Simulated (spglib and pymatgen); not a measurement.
Space group P6₃/m (No. 176); a = b = 8.7157 Å, c = 5.4333 Å, α = β = 90.00°, γ = 120.00°

| atom | site | symmetry | x | y | z |
|---|---|---|---|---|---|
| Sr | 6h | m.. | 0.3729 | 0.3075 | 0.2500 |
| Co | 2c | -6.. | 0.3333 | 0.6667 | 0.2500 |
| C | 6h | m.. | 0.1485 | 0.4514 | 0.2500 |
| N | 6h | m.. | 0.0231 | 0.2956 | 0.2500 |

The cell is strained by +3 % along [010]; perpendicular directions and fractional coordinates are kept.

Question: Give the symmetry of the changed crystal and its independent sites.

Answer: Monoclinic, point group 2/m (order 4, from 12), Pearson symbol mP20. Sites in one of the equivalent settings:

Space group P2₁/m (No. 11); a = 8.782 Å, b = 5.433 Å, c = 8.782 Å, α = 90.00°, β = 118.52°, γ = 90.00°

| atom | site | symmetry | x | y | z |
|---|---|---|---|---|---|
| Sr | 2e | m | 0.3075 | 0.7500 | 0.3729 |
| Sr | 2e | m | 0.3729 | 0.2500 | 0.0654 |
| Sr | 2e | m | 0.9346 | 0.2500 | 0.3075 |
| Co | 2e | m | 0.3333 | 0.2500 | 0.6667 |
| C | 2e | m | 0.4514 | 0.7500 | 0.1485 |
| C | 2e | m | 0.1485 | 0.2500 | 0.6971 |
| C | 2e | m | 0.3029 | 0.2500 | 0.4514 |
| N | 2e | m | 0.2956 | 0.7500 | 0.0231 |
| N | 2e | m | 0.0231 | 0.2500 | 0.7275 |
| N | 2e | m | 0.2725 | 0.2500 | 0.2956 |

The structure is the DFT-relaxed one (GGA, GGA+U or r2SCAN) of Materials Project entry mp-862670. By spglib and pymatgen, symprec 0.01 Å.
